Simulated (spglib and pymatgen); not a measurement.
```yaml
crystal:
  lattice:
    - [5.76837, 0.00000, 0.00000]
    - [0.00000, 10.33660, 0.00000]
    - [0.00000, 0.00000, 7.03318]
  atoms:
    - { symbol: K, position: [0.23408, 0.08757, 0.88716] }
    - { symbol: K, position: [0.76592, 0.91243, 0.11284] }
    - { symbol: K, position: [0.26592, 0.91243, 0.38716] }
    - { symbol: K, position: [0.73408, 0.08757, 0.61284] }
    - { symbol: K, position: [0.73408, 0.41243, 0.61284] }
    - { symbol: K, position: [0.26592, 0.58757, 0.38716] }
    - { symbol: K, position: [0.76592, 0.58757, 0.11284] }
    - { symbol: K, position: [0.23408, 0.41243, 0.88716] }
    - { symbol: Sn, position: [0.73014, 0.75000, 0.65946] }
    - { symbol: Sn, position: [0.26986, 0.25000, 0.34054] }
    - { symbol: Sn, position: [0.76986, 0.25000, 0.15946] }
    - { symbol: Sn, position: [0.23014, 0.75000, 0.84054] }
    - { symbol: O, position: [0.99119, 0.87967, 0.72555] }
    - { symbol: O, position: [0.00881, 0.12033, 0.27445] }
    - { symbol: O, position: [0.50881, 0.12033, 0.22555] }
    - { symbol: O, position: [0.49119, 0.87967, 0.77445] }
    - { symbol: O, position: [0.49119, 0.62033, 0.77445] }
    - { symbol: O, position: [0.50881, 0.37967, 0.22555] }
    - { symbol: O, position: [0.00881, 0.37967, 0.27445] }
    - { symbol: O, position: [0.99119, 0.62033, 0.72555] }
    - { symbol: O, position: [0.34381, 0.25000, 0.60898] }
    - { symbol: O, position: [0.65619, 0.75000, 0.39102] }
    - { symbol: O, position: [0.15619, 0.75000, 0.10898] }
    - { symbol: O, position: [0.84381, 0.25000, 0.89102] }
```

Question: Compute the reciprocal basis b1, b2, b3 (a_i·b_j = 2π δ_ij).

Answer: rows in 1/Å:
```
1.0892  0.0000  0.0000
0.0000  0.6079  0.0000
0.0000  0.0000  0.8934
```

Zone volume 0.5915 Å⁻³.

Question: Reduce the Γ-centred 8×6×6 Monkhorst–Pack mesh by symmetry and time reversal: how many points are left?

Answer: 80 of 288.

Structure: Materials Project mp-17730, relaxed with DFT. Worked out with spglib and pymatgen to 0.01 Å.
